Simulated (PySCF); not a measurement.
Gas-phase reaction: C2H2 (acetylene) + 2 CH3 ⇌ 2 C2H4

Energies from PySCF, thermal terms from the rigid-rotor harmonic-oscillator model, ideal gas at 1 bar. Table values come from the NASA 1993 polynomials. † marks an energy on the PBE0/def2-TZVP geometry and frequencies; other levels use their own. CCSD(T) freezes the core. Open shells (unrestricted): CH3 (multiplicity 2); the rest are closed-shell singlets. CCSD(T) isn't extrapolated to the basis-set limit.

```json
[
 {"level": "table", "ΔH°(298 K), kJ": "-417.0"},
 {"level": "CCSD(T)/def2-SVP†", "ΔH°(298 K), kJ": "[?]"},
 {"level": "CCSD(T)/def2-TZVPP†", "ΔH°(298 K), kJ": "-409.2"},
 {"level": "PBE/def2-SVP", "ΔH°(298 K), kJ": "[?]"},
 {"level": "PBE/def2-TZVP†", "ΔH°(298 K), kJ": "-424.1"},
 {"level": "PBE0/def2-QZVP†", "ΔH°(298 K), kJ": "[?]"},
 {"level": "PBE0/def2-TZVP", "ΔH°(298 K), kJ": "-416.0"},
 {"level": "LDA/def2-TZVP†", "ΔH°(298 K), kJ": "-501.2"},
 {"level": "ωB97X-V/def2-TZVP†", "ΔH°(298 K), kJ": "[?]"}
]
```

Task: What belongs in the gaps?

Result: 
- CCSD(T)/def2-SVP†, ΔH°(298 K), kJ: -414.1
- PBE/def2-SVP, ΔH°(298 K), kJ: -443.4
- PBE0/def2-QZVP†, ΔH°(298 K), kJ: -414.6
- ωB97X-V/def2-TZVP†, ΔH°(298 K), kJ: -426.1
